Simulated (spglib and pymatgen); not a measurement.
Simulated powder pattern, Cu Kα1, λ = 1.54056 Å (kinematic, ideal powder, no thermal factors, no anomalous dispersion; the 14 strongest lines at most, above 1 %, up to 2θ = 90°):

| 2θ (°) | I/Imax (%) |
|---|---|
| 15.43 | 50 |
| 20.91 | 32 |
| 30.46 | 89 |
| 31.91 | 65 |
| 34.75 | 100 |
| 39.04 | 36 |
| 39.42 | 27 |
| 42.09 | 42 |
| 42.10 | 43 |
| 44.13 | 32 |
| 45.02 | 51 |
| 45.05 | 51 |
| 65.98 | 35 |
| 74.77 | 23 |

Question: Which structure gives this pattern?
A. Sn3Pt2, P6₃/mmc (No. 194), a = b = 4.3738 Å, c = 13.0681 Å, α = β = 90.00°, γ = 120.00°
B. Sn4Pt, Ccce, origin choice 1 (No. 68), a = 6.4574 Å, b = 11.4729 Å, c = 6.4625 Å, α = β = γ = 90.00°
C. Sn2Pt, Fm-3m (No. 225), a = b = c = 6.4862 Å, α = β = γ = 90.00°
D. SnO, P4/nmm, origin choice 1 (No. 129), a = b = 3.8137 Å, c = 4.8869 Å, α = β = γ = 90.00°

Answer: B, Sn4Pt, Ccce, origin choice 1 (No. 68), a = 6.4574 Å, b = 11.4729 Å, c = 6.4625 Å, α = β = γ = 90.00°

Other candidates: Sn2Pt, DFT-relaxed, Materials Project mp-19962; SnO, DFT-relaxed, Materials Project mp-2097; Sn3Pt2, DFT-relaxed, Materials Project mp-30846.

Structure: Materials Project mp-20662, relaxed with DFT. Worked out with spglib and pymatgen to 0.01 Å.
